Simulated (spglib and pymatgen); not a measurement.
**Nd3Er in P6₃/mmc**

Space group P6₃/mmc (No. 194); a = b = 7.417 Å, c = 5.861 Å, α = β = 90.00°, γ = 120.00°

```json
[
 {"atom": "Nd", "site": "6h", "symmetry": "mm2", "x": "0.1684", "y": "0.3368", "z": "0.2500"},
 {"atom": "Er", "site": "2d", "symmetry": "-6m2", "x": "0.6667", "y": "0.3333", "z": "0.2500"}
]
```

Problem. Do the factor-group analysis of the Γ-point phonons.

Solution. Point group 6/mmm, 8 atoms in the primitive cell, 24 modes. Γ = A1g + A2g + 2B1g + E1g + 3E2g + 2A2u + B1u + B2u + 3E1u + E2u. Acoustic: A2u + E1u. IR active: A2u + 2E1u. Raman active: A1g + E1g + 3E2g. Silent: A2g + 2B1g + B1u + B2u + E2u. (Labels as in phonopy's character tables, standard setting.)

Structure: Materials Project mp-1186267, relaxed with DFT. (spglib and pymatgen; tolerance 0.01 Å.)
